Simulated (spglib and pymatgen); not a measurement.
Consider the following.

```yaml
crystal:
  lattice:
    - [3.06609, -1.77324, 0.00000]
    - [3.06609, 1.77324, 0.00000]
    - [-2.05106, 0.00000, 13.14072]
  atoms:
    - { symbol: Tl, position: [0.87411, 0.87411, 0.63595] }
    - { symbol: Tl, position: [0.12589, 0.12589, 0.36405] }
    - { symbol: Tl, position: [0.71615, 0.71615, 0.13427] }
    - { symbol: Tl, position: [0.28385, 0.28385, 0.86573] }
    - { symbol: O, position: [0.42155, 0.42155, 0.24932] }
    - { symbol: O, position: [0.57845, 0.57845, 0.75068] }
```

Task: What is the symmetry of this crystal? Give space group, standard cell and sites.

Result: Monoclinic, point group 2/m, Pearson symbol mS12; the primitive cell holds 6 atoms. Sites, in one of the equivalent choices of origin:

Space group C2/m (No. 12); a = 6.132 Å, b = 3.546 Å, c = 13.300 Å, α = γ = 90.00°, β = 98.87°

| atom | site | symmetry | x | y | z |
|---|---|---|---|---|---|
| Tl | 4i | m | 0.1259 | 0.0000 | 0.3641 |
| Tl | 4i | m | 0.2161 | 0.5000 | 0.1343 |
| O | 4i | m | 0.4216 | 0.0000 | 0.2493 |

The structure is the DFT-relaxed one (GGA, GGA+U or r2SCAN) of Materials Project entry mp-551470. Worked out with spglib and pymatgen to 0.01 Å.
